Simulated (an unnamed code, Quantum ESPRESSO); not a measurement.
A Quantum ESPRESSO input for a self-consistent single point of a sheet of SnSe₂ (3 atoms in the cell) (DFT, PBEsol, plane waves, GBRV 1.5 ultrasoft (PBESOL) pseudopotentials):

```fortran
&control
    calculation = 'scf'
    prefix = 'pwscf'
    outdir = './tmp'
    pseudo_dir = './'
    tprnfor = .true.
    tstress = .true.
/
&system
    ibrav = 0
    nat = 3
    ntyp = 2
    ecutwfc = 40
    ecutrho = 200
    occupations = 'smearing'
    smearing = 'gaussian'
    degauss = 0.0073499
/
&electrons
    conv_thr = 1.0e-11
    mixing_beta = 0.4
/
ATOMIC_SPECIES
Sn   118.7100  sn_pbesol_v1.4.uspp.F.UPF
Se    78.9710  se_pbesol_v1.uspp.F.UPF
ATOMIC_POSITIONS crystal
Sn   -0.00089900   -0.01312300    0.50141200
Se    0.33571900    0.67533900    0.58579600
Se    0.66518000    0.33778400    0.41279200
K_POINTS automatic
5 5 1  0 0 0
CELL_PARAMETERS bohr
   7.20451093     0.00000000     0.00000000
  -3.60225452     6.23928985     0.00000000
   0.00000000     0.00000000    32.31381784
```

Translate this input to the unnamed code.

One input that does it (others would too):

Input for the unnamed code:
```yaml
# SnSe2
crystal:
  lattice:
    - [3.812463, 0.000000, 0.000000]
    - [-1.906231, 3.301690, 0.000000]
    - [0.000000, 0.000000, 17.099736]
  atoms:
    - { symbol: Sn, position: [-0.000899, -0.013123, 0.501412] }
    - { symbol: Se, position: [0.335719, 0.675339, 0.585796] }
    - { symbol: Se, position: [0.665180, 0.337784, 0.412792] }
kpoints:
  mp_grid: { grid: [5, 5, 1] }
hamiltonian:
  xc: pbesol
  pseudopotentials: { kind: paw }
scf:
  occupations: { method: gaussian, width: 0.0073 Ry }
output:
  forces: true
  eigenvalues: true
  stress: true
```

Basis settings and potentials, where a program has them, do not carry over. This input uses DFT, PBEsol, plane waves, default PAW files made with PBE. The width in Ry is rounded to four decimals.

The starting cell was generated: these elements placed on a structure prototype, without a prior relaxation; it need not be a known phase or ordering of this composition. Its atoms were displaced at random.
